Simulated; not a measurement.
Unnamed-code run on Y2Be2SiO7 (P-42_1m, 24 atoms in the cell): self-consistent single point.

Level of theory: PBEsol, default PAW files made with PBE (plane waves; the unnamed code).

```
Y2Be2SiO7
1.0
    7.34938     0.00000     0.00000
    0.00000     7.34938     0.00000
    0.00000     0.00000     4.80136
Y Be Si O
4 4 2 14
Direct
  0.15901   0.34099   0.50751
  0.34099   0.84099   0.49249
  0.84099   0.65901   0.50751
  0.65901   0.15901   0.49249
  0.13667   0.63667   0.04016
  0.63667   0.86333   0.95984
  0.86333   0.36333   0.04016
  0.36333   0.13667   0.95984
  0.50000   0.50000   0.00000
  0.00000   0.00000   0.00000
  0.91831   0.16291   0.19880
  0.16291   0.08169   0.80120
  0.08169   0.83709   0.19880
  0.83709   0.91831   0.80120
  0.41831   0.33709   0.80120
  0.66291   0.41831   0.19880
  0.58169   0.66291   0.80120
  0.33709   0.58169   0.19880
  0.64131   0.85869   0.29110
  0.85869   0.35869   0.70890
  0.35869   0.14131   0.29110
  0.14131   0.64131   0.70890
  0.50000   0.00000   0.81856
  0.00000   0.50000   0.18144
```

Reference input (self-consistent single point, DFT, PBEsol, plane waves, default PAW files made with PBE): basis.ecutwfc = 420 eV; kpoints.mp_grid.grid = 3 3 4; hamiltonian.xc = pbesol; hamiltonian.pseudopotentials = {kind: paw} (the program's default PAW files); scf.occupations.method = fixed. This run's input differs from it in these lines:

Input for the unnamed code:
```diff
@@ -31,3 +31,3 @@
 basis:
-  ecutwfc: 420.0
+  ecutwfc: 545.0
 kpoints:
```

The program printed (abridged):

```
SCF iter   1: F=—  HF=-24678.685948 eV  |F-HF|=—  |Δ(HF+E_count)|=         —  Δρ=1.43e-2  dr2=4.32e-1  ethr=1.77e-3  ⟨swp⟩=5.0  Hψ=3053  notcnv=0  defer=186
all-band conjugate gradients solve this SCF's bands
preconditioner: auto → Resta (q_TF=auto, 2.473 Å⁻¹)
SCF iter   2: F=—  HF=-24678.569718 eV  |F-HF|=—  |Δ(HF+E_count)|=   1.16e-1  Δρ=2.87e-3  dr2=9.76e-3  ethr=3.00e-4  ⟨swp⟩=2.0  Hψ=1403  notcnv=0  defer=192
   [... lines left out ...]
SCF iter   5: F=—  HF=-24678.568995 eV  |F-HF|=—  |Δ(HF+E_count)|=   1.29e-4  Δρ=9.77e-5  dr2=2.25e-5  ethr=6.39e-7  ⟨swp⟩=2.0  Hψ=1112  notcnv=0  defer=168
SCF iter   6: F=—  HF=-24678.568905 eV  |F-HF|=—  |Δ(HF+E_count)|=   9.01e-5  Δρ=2.79e-5  dr2=1.60e-6  ethr=1.56e-8  ⟨swp⟩=2.0  Hψ=1219  notcnv=0  defer=164
SCF iter   7: F=—  HF=-24678.568905 eV  |F-HF|=—  |Δ(HF+E_count)|=   2.03e-7  Δρ=1.22e-5  dr2=2.80e-7  ethr=1.11e-9  ⟨swp⟩=2.0  Hψ=1138  notcnv=0  defer=164
SCF iter   8: F=-24678.568905 eV  HF=-24678.568905 eV  |F-HF|=1.21e-8  |Δ(HF+E_count)|=   2.13e-8  Δρ=3.17e-6  dr2=2.22e-8  ethr=6.94e-11  ⟨swp⟩=12.1  Hψ=4831  notcnv=0
SCF 1 converged in 8 iterations: F = -24678.568905 eV  dr2 = 2.22e-8
Free energy (F): -24678.568905 eV
Internal energy: -24678.568905 eV  (E = F + TS)
E sigma→0 (E₀):  -24678.568905 eV
Fermi energy:    7.182260 eV
--- Forces (eV/Å), atoms counted from 1 ---
  atom   1  Y     -0.02949970     0.02949970    -0.00431320
  atom   2  Y      0.02949970     0.02949970     0.00431320
  atom   3  Y      0.02949970    -0.02949970    -0.00431320
  atom   4  Y     -0.02949970    -0.02949970     0.00431320
  atom   5  Be     0.01611745     0.01611745     0.02496606
  atom   6  Be     0.01611745    -0.01611745    -0.02496606
  atom   7  Be    -0.01611745    -0.01611745     0.02496606
  atom   8  Be    -0.01611745     0.01611745    -0.02496606
  atom   9  Si    -0.00000000     0.00000000     0.00000000
   [... lines left out ...]
  atom  24  O      0.00000000     0.00000000     0.29141182
--- Stress (GPa, compression-positive) ---
       -5.841705       0.000000       0.000000
        0.000000      -5.841705      -0.000000
        0.000000      -0.000000      -5.384599
  P = ⅓ Tr σ = -5.6893 GPa (-56.893 kbar)
  The stress holds the Pulay correction. Without it, at fixed plane waves, as pw.x and ABINIT print it: P = -5.7061 GPa
```

The run converged in 8 iterations. Against the reference run the free energy drops by 3.4 meV/atom, the pressure hardly changes (-5.70 to -5.69 GPa), the largest force stays at 0.291 eV/Å and the gap on the mesh stays at 5.059 eV.

The starting cell comes from a database of computed structures (which also holds hypothetical and non-ambient phases and stackings), without a prior relaxation at this level. The unnamed code's pressure includes its estimate of the finite-basis (Pulay) stress.

Cost on one core of a shared machine: roughly 30 s.
